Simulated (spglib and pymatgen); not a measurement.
Simulated powder pattern, Cu Kα, λ = 1.54184 Å (kinematic, ideal powder, no thermal factors, no anomalous dispersion; the 14 strongest lines at most, above 1 %, up to 2θ = 90°):

| 2θ (°) | I/Imax (%) |
|---|---|
| 32.13 | 14 |
| 38.17 | 34 |
| 39.75 | 100 |
| 45.63 | 22 |
| 46.52 | 25 |
| 50.52 | 15 |
| 52.41 | 7.0 |
| 67.21 | 17 |
| 70.42 | 5.7 |
| 71.44 | 14 |
| 77.12 | 7.0 |
| 80.33 | 10 |
| 80.36 | 13 |
| 81.67 | 9.4 |

Question: Pick the candidate that matches the pattern.
A) GaGePt6, I-42m (No. 121), a = b = 5.5211 Å, c = 7.9523 Å, α = β = γ = 90.00°
B) DyGaPt, Pnma (No. 62), a = 6.9216 Å, b = 4.4106 Å, c = 7.5916 Å, α = β = γ = 90.00°
C) EuGe3Pt, I4mm (No. 107), a = b = 4.4827 Å, c = 10.0217 Å, α = β = γ = 90.00°
D) SrGe3Pt, I4mm (No. 107), a = b = 4.5132 Å, c = 10.1216 Å, α = β = γ = 90.00°

Answer: A, GaGePt6, I-42m (No. 121), a = b = 5.5211 Å, c = 7.9523 Å, α = β = γ = 90.00°

Other candidates: SrGe3Pt, DFT-relaxed, Materials Project mp-1068239; DyGaPt, DFT-relaxed, Materials Project mp-1095583; EuGe3Pt, DFT-relaxed, Materials Project mp-19763.

Structure: Materials Project mp-1224823, relaxed with DFT. By spglib and pymatgen, symprec 0.01 Å.
